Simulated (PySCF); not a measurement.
C₂H₃GeN, SMILES `[C-]#[N+][Ge][CH3]` (lower singlet), neutral singlet in the gas phase. This singlet lies 1.67 eV below the relaxed triplet at the level frozen-core CCSD(T)/cc-pVDZ // B3LYP-D3(BJ)/def2-TZVP (unnamed code).

Cartesian coordinates (Å):
SMILES: [C-]#[N+][Ge][CH3]
```xyz
7

C      2.7862     0.5190    -0.2130
N      1.7975    -0.1004    -0.0728
Ge     0.3833    -1.3513     0.1805
C     -1.0510     0.0268     0.0475
H     -0.9798     0.5297    -0.9210
H     -0.8941     0.7872     0.8175
H     -2.0422    -0.4111     0.1612
```
Charge 0, spin multiplicity 1.

All levels are single points at this geometry (B3LYP-D3(BJ)/def2-TZVP); Pople sets use spherical d functions. Orbital energies aren't observables, and empty levels follow the basis.

```csv
level,HOMO (eV),LUMO (eV),gap (eV),dipole (D),"vertical IE, Delta-SCF (eV)"
B3LYP-D3(BJ)/def2-TZVP in PySCF,-7.15,-3.39,3.76,4.07,–
PBE-D3(BJ)/def2-TZVP in PySCF,-6.27,-3.99,2.28,4.09,–
B3LYP/3-21G in PySCF,-6.77,-3.09,3.68,3.58,–
BP86/6-31G* in PySCF,-6.16,-3.96,2.21,3.74,–
HF/3-21G in PySCF,-9.30,0.28,9.59,3.29,–
HF/STO-3G in PySCF,-7.16,3.80,10.96,3.40,–
```
